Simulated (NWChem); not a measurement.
```tsv
	SMILES	formula	geometry optimised at
A	C=C(Cl)CC	C4H7Cl	B3LYP/6-31G* (spherical d)
B	[NH2][Ta](=[O])([Cl])[Cl]	TaNH2OCl2	PBE0/def2-SVP
C	[PH2][Al]([PH2])[PH2]	AlP3H6	B3LYP/6-31G* (spherical d)
D	F[Si]1(F)N=CO1	CHF2NOSi	PBE0/def2-SVP
```

Q: Rank by dipole moment, lowest first, as NWChem gives it at LC-BLYP (range parameter 0.33 per bohr)/def2-SVP; def2 core potentials past Kr. Flexible species stand in one conformer each, which need not be the lowest.

A: C (0.84 D), D (1.12 D), A (1.51 D), B (3.76 D)
